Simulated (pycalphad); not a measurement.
All values are pycalphad results on the COST 507 light-alloy database (1999) (1 atm), not direct measurements. No gas phase is included, though pure Mg would boil below 1377 °C. The data set is of 1999 and partly superseded. The system is extrapolated from its subsystems; higher-order compounds may be missing. Kinetics are ignored, which matters at the lower temperatures.

## Al-4.045Mg-18.96Cu-2.014Cr (wt.%): equilibrium cooling sequence

```tsv
T (°C)	phases above	phases below
849.9	liquid	AL4CR + liquid
833.1	AL4CR + liquid	AL11CR2 + AL4CR + liquid
832.5	AL11CR2 + AL4CR + liquid	AL11CR2 + liquid
646.3	AL11CR2 + liquid	AL11CR2 + AL13CR2 + liquid
644.7	AL11CR2 + AL13CR2 + liquid	AL13CR2 + liquid
575.4	AL13CR2 + liquid	AL13CR2 + fcc + liquid
513.7	AL13CR2 + fcc + liquid	AL13CR2 + ALCU_THETA + fcc + liquid
503.0	AL13CR2 + ALCU_THETA + fcc + liquid	AL13CR2 + ALCU_THETA + fcc + SPHASE
```

Changes were sought between steps of 50 K, so a narrower field can be missed.

Database names, with the compositions (at.%) that they take in these runs: AL11CR2: Al 85 Cr 15; AL13CR2: Al 87 Cr 13; ALCU_THETA: Al 67 Cu 32; SPHASE: Al 50 Mg 25 Cu 25.
